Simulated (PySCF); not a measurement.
Zr(OH)3(NH2) (H5NO3Zr), SMILES [NH2][Zr]([OH])([OH])[OH], multiplicity 1.

Coordinates come from a PBE-D3(BJ)/def2-SVP optimisation. The multiplicity is an assumed one; no other spin state was optimised. The structure was generated by enumeration; whether it is a known compound was not checked. The def2 effective core potentials stand for the cores of Zr; spin–orbit coupling is left out. One conformer was computed; it need not be the lowest.

Calculation: PBE-D3(BJ)/def2-SVP in PySCF 2.14.0.

Frequencies are harmonic and unscaled.

| mode | ν (cm⁻¹) | IR (km/mol) | moving atoms (share of kinetic energy) |
|---|---|---|---|
| 1 | 115 | 1.4 | H 70 %, O 25 % |
| 2 | 151 | 35.3 | O 40 %, H 38 %, Zr 16 % |
| 3 | 152 | 10.8 | H 41 %, O 25 %, N 22 %, Zr 12 % |
| 4 | 154 | 19.4 | O 52 %, N 24 %, H 23 % |
| 5 | 157 | 9.1 | O 41 %, H 29 %, Zr 18 %, N 12 % |
| 6 | 169 | 0.3 | O 51 %, H 45 % |
| 7 | 245 | 47.5 | H 91 % |
| 8 | 246 | 57.9 | H 69 %, O 28 % |
| 9 | 261 | 211.6 | H 81 %, O 17 % |
| 10 | 261 | 357.1 | H 71 %, O 27 % |
| 11 | 295 | 9.2 | H 75 %, O 25 % |
| 12 | 324 | 148.2 | H 72 %, O 24 % |
| 13 | 432 | 183.8 | H 75 %, N 21 % |
| 14 | 458 | 28.7 | H 74 %, N 21 % |
| 15 | 624 | 117.3 | N 69 %, Zr 16 %, H 12 % |
| 16 | 680 | 111.3 | O 77 %, Zr 14 %, H 8 % |
| 17 | 687 | 114.2 | O 79 %, Zr 13 % |
| 18 | 698 | 193.9 | O 68 %, Zr 24 % |
| 19 | 1452 | 19.3 | H 90 %, N 10 % |
| 20 | 3453 | 31.3 | H 96 % |
| 21 | 3543 | 11.8 | H 92 %, N 8 % |
| 22 | 3857 | 196.3 | H 94 % |
| 23 | 3866 | 238.2 | H 94 % |
| 24 | 3868 | 123.3 | H 94 % |
